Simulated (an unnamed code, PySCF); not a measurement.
C4H7FO, SMILES OCC1(F)CC1. Atoms are numbered in the order given.

```xyz
13

O      1.8790     0.7935    -0.4735
C      1.0248    -0.3130    -0.6667
C     -0.3139    -0.1043    -0.0109
F     -0.9348     1.0031    -0.5735
C     -1.2101    -1.2163     0.4204
C     -0.5541    -0.3074     1.4467
H      1.3841     1.5731    -0.7721
H      0.8604    -0.5244    -1.7430
H      1.5189    -1.1909    -0.2249
H     -2.2783    -1.0736     0.2396
H     -0.8562    -2.2459     0.3147
H      0.2665    -0.6944     2.0566
H     -1.1948     0.4262     1.9417
```

Coordinates come from a TPSSh-D3(BJ)/def2-SVP optimisation. One conformer was computed; it need not be the lowest.

Vertical ionisation energy (IE) and electron affinity (EA) in eV. Rows of orbital energies are one-electron estimates. Where ΔSCF, EOM or ADC give a negative EA the extra electron is unbound and the value depends on the basis.

| level | IE | EA |
|---|---|---|
| −ε(HOMO), −ε(LUMO), CAM-B3LYP/def2-TZVP (PySCF) | 9.48 | -2.02 |
| −ε(HOMO), −ε(LUMO), PBE/def2-TZVP (PySCF) | 6.33 | -0.29 |
| ΔSCF, PBE0/def2-SVPD (unnamed code), final states of multiplicity 2 and 2 | ___ | ___ |
| ΔSCF, PBE/def2-SVPD (unnamed code), final states of multiplicity 2 and 2 | 9.77 | -1.55 |

Task: Some entries are withheld; supply them. (An estimate is asked for; the answer gives what the named calculation found.)

Result: 
- ΔSCF, PBE0/def2-SVPD (unnamed code), final states of multiplicity 2 and 2, IE: 10.27
- ΔSCF, PBE0/def2-SVPD (unnamed code), final states of multiplicity 2 and 2, EA: -1.77

Task: What vertical singlet–triplet gap does ΔSCF give with PBE0/def2-SVPD (unnamed code) and with PBE/def2-SVPD (unnamed code)? (An estimate is asked for; the answer gives what the named calculation found.)

Result: 7.12 and 6.60 eV (triplet above singlet where positive).
